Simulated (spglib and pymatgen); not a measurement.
Simulated powder pattern, Fe Kα, λ = 1.93735 Å (kinematic, ideal powder, no thermal factors, no anomalous dispersion; the 14 strongest lines at most, above 1 %, up to 2θ = 90°):

```tsv
2θ (°)	I/Imax (%)
33.33	43
33.59	21
39.89	86
42.54	20
42.75	100
47.85	36
53.47	23
63.84	19
64.48	14
70.15	25
72.14	24
74.56	20
87.50	14
87.93	18
```

Q: To which candidate does the pattern belong?
A. Y4Si5Ir9, P6₃/mmc (No. 194), a = b = 5.5294 Å, c = 22.5051 Å, α = β = 90.00°, γ = 120.00°
B. CeYNi4, F-43m (No. 216), a = b = c = 7.1812 Å, α = β = γ = 90.00°
C. Ce2YSi2, P4/mbm (No. 127), a = b = 7.5534 Å, c = 4.3064 Å, α = β = γ = 90.00°
D. Y2SiO5, C2/c (No. 15), a = 14.4352 Å, b = 6.7428 Å, c = 10.4211 Å, α = γ = 90.00°, β = 122.19°

A: C, Ce2YSi2, P4/mbm (No. 127), a = b = 7.5534 Å, c = 4.3064 Å, α = β = γ = 90.00°

Other candidates: Y2SiO5, DFT-relaxed, Materials Project mp-3520; Y4Si5Ir9, DFT-relaxed, Materials Project mp-1207756; CeYNi4, DFT-relaxed, Materials Project mp-1226560.

Structure: Materials Project mp-1207182, relaxed with DFT. (spglib and pymatgen; tolerance 0.01 Å.)
